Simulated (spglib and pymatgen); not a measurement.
```cif
data_Cu16In4Nd4
_chemical_formula_sum 'Nd4 In4 Cu16'
_space_group_name_H-M_alt 'F-43m'
_space_group_IT_number 216
_space_group_name_Hall 'F -4 2 3'
_cell_length_a 7.28378
_cell_length_b 7.28378
_cell_length_c 7.28378
_cell_angle_alpha 90.000
_cell_angle_beta 90.000
_cell_angle_gamma 90.000
loop_
_atom_site_label
_atom_site_type_symbol
_atom_site_symmetry_multiplicity
_atom_site_Wyckoff_symbol
_atom_site_fract_x
_atom_site_fract_y
_atom_site_fract_z
_atom_site_occupancy
Nd1 Nd 4 c 0.25000 0.25000 0.25000 1
In1 In 4 a 0.00000 0.00000 0.00000 1
Cu1 Cu 16 e 0.62602 0.62602 0.62602 1
```

**Question.** List the strongest reflections for Ag Kα radiation (λ = 0.560885 Å).

**Answer.** Simulated powder pattern, Ag Kα, λ = 0.560885 Å (kinematic, ideal powder, no thermal factors, no anomalous dispersion; the 30 strongest lines at most, above 1 %, up to 2θ = 30°):

```tsv
2θ (°)	I/Imax (%)	hkl
7.65	3.5	(111)
12.50	50	(220)
14.67	100	(311)
15.33	22	(222)
19.32	1.3	(331)
21.74	21	(422)
23.08	35	(511)+(333)
25.16	27	(440)
26.33	1.1	(531)
28.19	9.3	(620)
29.25	12	(533)
29.59	7.5	(622)
```

Structure: Materials Project mp-1206278, relaxed with DFT. (spglib and pymatgen; tolerance 0.01 Å.)
